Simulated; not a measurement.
System: Be3 (charge 0, singlet). 
Structure (B3LYP-D3(BJ)/def2-TZVP minimum search):
```xyz
3

Be    -1.0880    -0.6418     0.0047
Be     1.0997    -0.6209     0.0289
Be    -0.0117     1.2627    -0.0336
```
Charge 0, spin multiplicity 1.

Parts of the frozen-core correlation energy in def2-SVP (hartree). Frozen orbitals: 3; correlated occupied orbitals by spin: 3 and 3; virtual: 21 and 21. No spin-orbit coupling. No relativistic terms. The restricted reference is unstable. The program attaches cautions to this run: large difference.

| term | value |
|---|---|
| reference (HF) | -43.66120 |
| MP2 opposite-spin | ___ |
| MP2 same-spin | ___ |
| CCSD correlation | -0.11891 |
| (T) | ___ |
| FCI minus CCSD(T) | -0.00519 |
| CCSDT minus CCSD(T) | -0.00267 |
| CCSDT(Q) minus CCSD(T) | -0.00462 |
| T1 diagnostic | 0.060 |
| largest doubles amplitude | 0.106 |

Question: Some entries are withheld; supply them.

Answer: 
- MP2 opposite-spin, value: -0.07033
- MP2 same-spin, value: -0.01584
- (T), value: -0.01079
